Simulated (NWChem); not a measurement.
Species: CH5NOZn; SMILES C[O][Zn][NH2]

```xyz
9

Zn     0.0577    -0.4091    -0.0001
O      0.4961     1.3076    -0.0004
C     -0.3616     2.3951     0.0003
H     -1.0190     2.4475     0.8946
H      0.2257     3.3333    -0.0068
H     -1.0297     2.4408    -0.8865
N     -0.0927    -2.2158    -0.0002
H     -0.5334    -2.6341    -0.8163
H     -0.5257    -2.6346     0.8198
```
Atoms are numbered in this order, from 1.

Computed with NWChem. Pople sets run with spherical d functions. Medium grid unless said otherwise, to which SCAN and Minnesota functionals are sensitive. Coordinates come from a PBE0/def2-SVP optimisation. Not confirmed as a minimum by frequencies. Total energies of different functionals are on different scales.

```csv
level,energy (Ha),highest occupied level (eV),orbital gap (eV),dipole (D)
B3LYP/6-31G*,-1950.2097,-6.43,5.77,2.34
PBE/6-31G*,-1949.6808,-5.26,4.10,2.21
r2SCAN0/6-31G*,-1949.9895,-6.91,6.72,2.45
PW6B95/6-31G*,-1951.2608,-6.79,6.42,2.38
MN15/6-31G*,-1950.2371,-7.47,7.79,2.38
BP86/6-31G*,-1950.4136,-5.38,4.17,2.22
MN15-L/6-31G*,-1949.9485,-5.76,4.81,2.19
B97-2/6-31G*,-1950.5435,-6.41,6.04,2.37
PBE0/6-31G*,-1949.7177,-6.69,6.34,2.40
```
